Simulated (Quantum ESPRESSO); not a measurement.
```xyz
10
Lattice="0.0000 4.2834 4.2834 4.2834 0.0000 4.2834 4.2834 4.2834 0.0000" Properties=species:S:1:pos:R:3 pbc="T T T"
Na     4.2834     4.2834     4.2834
Tl     2.1417     2.1417     2.1417
Tl     6.4250     6.4250     6.4250
Ga     0.0000     0.0000     0.0000
F      6.6278     4.2834     4.2834
F      1.9389     4.2834     4.2834
F      4.2834     6.6278     4.2834
F      4.2834     1.9389     4.2834
F      4.2834     4.2834     6.6278
F      4.2834     4.2834     1.9389
```
The geometry is a computed Materials Project entry, not a measured one. It is NaTl2GaF6 in Fm-3m; whether this form has been observed was not checked. Stability against distortions was not tested.

A lattice sum over point charges, one formal value an element (Na +1, Tl +1, Ga +3, F -1), with no Sternheimer factor, costs far less than a self-consistent run. Taken along the main axis of each site's self-consistent tensor, it gives:

```
site                         V along that axis, point charges (a.u.)
---------------------------  ---------------------------------------
F (atoms 5, 6, 7, 8, 9, 10)                                    0.104
```

Problem. How do the values of the PAW reconstruction of the field gradient on a scalar-relativistic PBE ground state (a modified build of Quantum ESPRESSO, JTH datasets) compare?

Solution. 
```csv
site,"Vzz, PAW (a.u.)",PAW over point charges
F,0.907,8.7
```
  Cores are frozen. Against all-electron runs on small test molecules, this scheme's |Vzz| missed by −6 to +4 % (−29 % in KF) on F.
